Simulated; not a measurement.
Excitons in MoS2 (2H monolayer).

The cell holds 3 atoms: 1 Mo and 2 S. Cell: a = 3.185 Å, b = 3.185 Å, c = 29.500 Å, α = 90.0°, β = 90.0°, γ = 120.0°. Vacuum lies along c.

```
Mo S
1.0
     3.18454    0.00000    0.00000
    -1.59227    2.75789    0.00000
     0.00000    0.00000   29.50000
Mo S
1 2
Direct
  0.33333 0.66667 0.50000
  0.66667 0.33333 0.55297
  0.66667 0.33333 0.44703
```

The structure was relaxed with PBE. The runs that relaxed it are not among those shown. PAW set soft_2, made with PBE.

A Bethe-Salpeter run (PBE orbitals; 18×18×1 mesh, bands v5 to c4, scissors 0.731 eV, screening to 100 eV, broadening 0.05 eV) has a direct gap of 2.41 eV among its transition levels; the Coulomb interaction is cut off across the vacuum.

Predict the lowest singlet and triplet excitons.

The lowest singlet lies at 1.878 eV, 0.528 eV below the direct gap of 2.406 eV and is bright. The lowest triplet lies 39 meV below the lowest singlet; electron-hole exchange lifts the singlet. Averaged over the axes, the tallest peak within the window lies at 3.6 eV without the electron-hole terms and at 2.6 eV with them, not always the same feature; heights are per volume of the cell and fall as the vacuum grows.

Limits: static screening, a rigid shift from a G0W0 run not at the basis limit; no spin-orbit coupling.

The run (G0W0 and BSE, PBE, MoS2, 3 atoms, k-mesh 18×18×1, cutoff 420 eV, 148 empty bands, screening cutoff 100 eV, plasmon pole) took 2.5 min on 1 × NVIDIA H100 80GB HBM3 (shared by up to 3 runs) with 3 threads of AMD EPYC 7R13 (Zen 3), shared host.

[Paths, hosts, dates, memory and timing lines, banners, echoed tables and standing remarks are left out of the program output.]

[Logs are printed without paths, hosts, clocks, repeated set-up lines and the standing remarks that a program may print on its own settings, such as how far it seeks lower states.]

[Runs of the session that timed out or met a known fault of the program may be left out.]

[Cells called generated may have been cut or substituted from an entry of the Crystallography Open Database or the Materials Project.]

[Hosts, paths, dates, database ids (printed as entryN), source tags and the programs' standing remarks are cut or masked in the printed files.]
